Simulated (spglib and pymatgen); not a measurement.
Space group P6₃/mmc (No. 194); a = 4.869 Å, b = 4.869 Å, c = 8.006 Å, α = 90.00°, β = 90.00°, γ = 120.00°

```
atom  site  symmetry       x       y       z
----  ----  --------  ------  ------  ------
Ta      4f       3m.  0.3333  0.6667  0.0596
Cr      6h       mm2  0.3397  0.1699  0.2500
Cr      2a      -3m.  0.0000  0.0000  0.0000
```

In the conventional cell, repeated periodically, the Cr atom at (0.3397, 0.1699, 0.2500) of the first cell is replaced by Sc; no atom relaxes.

Task: Give the symmetry of the changed crystal and its independent sites.

Result: Orthorhombic, point group mm2 (order 4, from 24), Pearson symbol oS24. (No energy is implied.) Sites in one of the equivalent settings:

Space group Amm2 (No. 38); a = 8.0059 Å, b = 4.8687 Å, c = 8.4328 Å, α = β = γ = 90.00°

| atom | site | symmetry | x | y | z |
|---|---|---|---|---|---|
| Ta | 4c | .m. | 0.3096 | 0.0000 | 0.6667 |
| Ta | 4c | .m. | 0.1904 | 0.0000 | 0.3333 |
| Cr | 4d | m.. | 0.0000 | 0.2548 | 0.0849 |
| Cr | 4e | m.. | 0.5000 | 0.2452 | 0.4151 |
| Cr | 2a | mm2 | 0.0000 | 0.0000 | 0.8301 |
| Sc | 2b | mm2 | 0.5000 | 0.5000 | 0.6699 |
| Cr | 4c | .m. | 0.2500 | 0.0000 | 0.0000 |

Structure: Materials Project mp-570963, relaxed with DFT. By spglib and pymatgen, symprec 0.01 Å.
